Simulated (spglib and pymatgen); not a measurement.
**ErGeRu structure problem**

Here is the system:

```
ErGeRu
1.0
    6.96881     0.00000     0.00000
    0.00000     4.38003     0.00000
    0.00000     0.00000     7.15907
Er Ge Ru
4 4 4
Direct
  0.48551   0.25000   0.19225
  0.51449   0.75000   0.80775
  0.01449   0.75000   0.69225
  0.98551   0.25000   0.30775
  0.79671   0.25000   0.89288
  0.20329   0.75000   0.10712
  0.70329   0.75000   0.39288
  0.29671   0.25000   0.60712
  0.84548   0.75000   0.06294
  0.15452   0.25000   0.93706
  0.65452   0.25000   0.56294
  0.34548   0.75000   0.43706
```

Reduce this cell to its standard setting and name the space group.

Orthorhombic, point group mmm, Pearson symbol oP12; the primitive cell holds 12 atoms. Sites, in one of the equivalent choices of origin:

Space group Pnma (No. 62); a = 6.969 Å, b = 4.380 Å, c = 7.159 Å, α = 90.00°, β = 90.00°, γ = 90.00°

```
atom  site  symmetry       x       y       z
----  ----  --------  ------  ------  ------
Er      4c       .m.  0.4855  0.2500  0.1923
Ge      4c       .m.  0.2033  0.7500  0.1071
Ru      4c       .m.  0.1545  0.2500  0.9371
```

Structure: Materials Project mp-19841, relaxed with DFT. Worked out with spglib and pymatgen to 0.01 Å.
